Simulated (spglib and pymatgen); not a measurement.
Cs2LiScCl6: cubic, a = 10.4119 Å, b = 10.4119 Å, c = 10.4119 Å, α = 90.00°, β = 90.00°, γ = 90.00°.

### Question
Compute d for (0 3 -1) and (0 -2 3) and their interplanar angle.

### Answer
d(0 3 -1) = 3.293 Å, d(0 -2 3) = 2.888 Å, angle between normals 142.1°; both lie in the zone [100].

### Question
Give the spacings of the planes (3 -1 1) and (212) and the angle between them.

### Answer
d(3 -1 1) = 3.139 Å, d(212) = 3.471 Å, angle between normals 45.3°; both lie in the zone [-3 -4 5].

### Question
Compute d for (0 -1 3) and (-1 -1 2) and their interplanar angle.

### Answer
d(0 -1 3) = 3.293 Å, d(-1 -1 2) = 4.251 Å, angle between normals 25.4°; both lie in the zone [1 -3 -1].

The structure is the DFT-relaxed one (GGA, GGA+U or r2SCAN) of Materials Project entry mp-1113004. Analysis: spglib and pymatgen, 0.01 Å.
